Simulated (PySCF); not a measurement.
Gas-phase reaction: 2 GeCl₃ + 2 HCl + GeHCl → 3 GeHCl₃

Method: PySCF energies (xtb for GFN2) plus ideal-gas RRHO corrections (1 bar). † marks an energy on the PBE0/def2-TZVP geometry and frequencies; other levels use their own. CCSD(T) freezes the core. 6-31G* has spherical d functions here. Open shells (unrestricted): GeCl₃ (multiplicity 2); the rest are closed-shell singlets. GFN2 has no spin-polarisation term. Ge: all electrons, no relativistic terms. GeCl₃, GeHCl: computed as isolated molecules; such fragments, hydroxides, amides, oligomers or adducts are transient or little studied in the gas. CCSD(T) isn't extrapolated to the basis-set limit. The harmonic model lacks anharmonicity and excited electronic states, which grow with temperature; levels with a mode under 35 cm⁻¹ are left out.

```tsv
level	ΔE electronic, kJ	ΔH°(298 K), kJ	ΔS°(298 K), J/K	ΔG°(1400 K), kJ
BLYP/def2-TZVP†	-365	-352	-321	88
CCSD(T)/def2-SVP†	-493	-480	-321	-41
GFN2-xTB	-323	-312	-320	123
HF/6-31G*	-442	-428	-323	16
PBE0/def2-QZVP†	-461	-448	-321	-9
LDA/def2-TZVP†	-509	-496	-321	-57
ωB97M-V/def2-TZVP†	-481	-468	-321	-29
```
ΔH° is lowest at LDA/def2-TZVP† and highest at GFN2-xTB. No reference value is set beside these.
